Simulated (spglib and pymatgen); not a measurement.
A powder of Sm$_{2}$C(NO)$_{2}$ is trigonal.

Simulated powder pattern, Ag Kα, λ = 0.560885 Å (kinematic, ideal powder, no thermal factors, no anomalous dispersion; the 18 strongest lines at most, above 1 %, up to 2θ = 30°):

```csv
2θ (°),I/Imax (%)
3.87,42
7.74,18
9.64,16
10.39,100
11.62,18
12.37,43
15.12,23
16.73,33
17.18,7.9
18.30,28
18.46,12
19.73,18
20.42,24
20.86,11
21.73,8.8
24.89,11
25.98,16
26.86,10
```

Task: Index the lines and give the lattice centring and cell parameters.

Result: Centring P, a = 3.8558 Å, b = 3.8558 Å, c = 8.3082 Å, α = 90.00°, β = 90.00°, γ = 120.00°. Lines: 3.87° (0001), 7.74° (0002), 9.64° (1 0 -1 0), 10.39° (1 0 -1 1)+(0 1 -1 1), 11.62° (0003), 12.37° (0 1 -1 2)+(1 0 -1 2), 15.12° (1 0 -1 3)+(0 1 -1 3), 16.73° (1 1 -2 0), 17.18° (1 1 -2 1), 18.30° (1 0 -1 4)+(0 1 -1 4), 18.46° (1 1 -2 2), 19.73° (0 2 -2 1)+(2 0 -2 1), 20.42° (1 1 -2 3), 20.86° (2 0 -2 2)+(0 2 -2 2), 21.73° (0 1 -1 5)+(1 0 -1 5), 24.89° (0 2 -2 4)+(2 0 -2 4), 25.98° (2 1 -3 1)+(1 2 -3 1), 26.86° (1 2 -3 2)+(2 1 -3 2). The structure behind the pattern has space group P-3m1 (No. 164); the lines alone need not fix it.

The structure is the DFT-relaxed one (GGA, GGA+U or r2SCAN) of Materials Project entry mp-9499. By spglib and pymatgen, symprec 0.01 Å.
